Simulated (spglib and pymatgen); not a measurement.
```yaml
crystal:
  lattice:
    - [7.02288, 0.00000, 0.00000]
    - [3.19019, 6.62694, 0.00000]
    - [2.81392, 0.93769, 7.10016]
  atoms:
    - { symbol: Cd, position: [0.33390, 0.13670, 0.21220] }
    - { symbol: Cd, position: [0.66610, 0.86330, 0.78780] }
    - { symbol: Hg, position: [0.84450, 0.64350, 0.20940] }
    - { symbol: Hg, position: [0.15550, 0.35650, 0.79060] }
    - { symbol: Hg, position: [0.65750, 0.35850, 0.79200] }
    - { symbol: Hg, position: [0.34250, 0.64150, 0.20800] }
    - { symbol: Se, position: [0.79750, 0.13400, 0.31300] }
    - { symbol: Se, position: [0.20250, 0.86600, 0.68700] }
    - { symbol: O, position: [0.63640, 0.20610, 0.17020] }
    - { symbol: O, position: [0.36360, 0.79390, 0.82980] }
    - { symbol: O, position: [0.44970, 0.19690, 0.86190] }
    - { symbol: O, position: [0.55030, 0.80310, 0.13810] }
    - { symbol: O, position: [0.94190, 0.92060, 0.83050] }
    - { symbol: O, position: [0.05810, 0.07940, 0.16950] }
    - { symbol: O, position: [0.77860, 0.92070, 0.45520] }
    - { symbol: O, position: [0.22140, 0.07930, 0.54480] }
    - { symbol: O, position: [0.27810, 0.67430, 0.57010] }
    - { symbol: O, position: [0.72190, 0.32570, 0.42990] }
    - { symbol: O, position: [0.15290, 0.47710, 0.24350] }
    - { symbol: O, position: [0.84710, 0.52290, 0.75650] }
```

**Question.** Compute the reciprocal basis b1, b2, b3 (a_i·b_j = 2π δ_ij).

**Answer.** rows in 1/Å:
```
 0.8947  -0.4307  -0.2977
 0.0000   0.9481  -0.1252
 0.0000   0.0000   0.8849
```

Zone volume 0.7507 Å⁻³.

**Question.** How many irreducible k-points remain of a Γ-centred 6×6×6 mesh, with time reversal?

**Answer.** 112 of 216.

The structure is the DFT-relaxed one (GGA, GGA+U or r2SCAN) of Materials Project entry mp-556369. (spglib and pymatgen; tolerance 0.01 Å.)
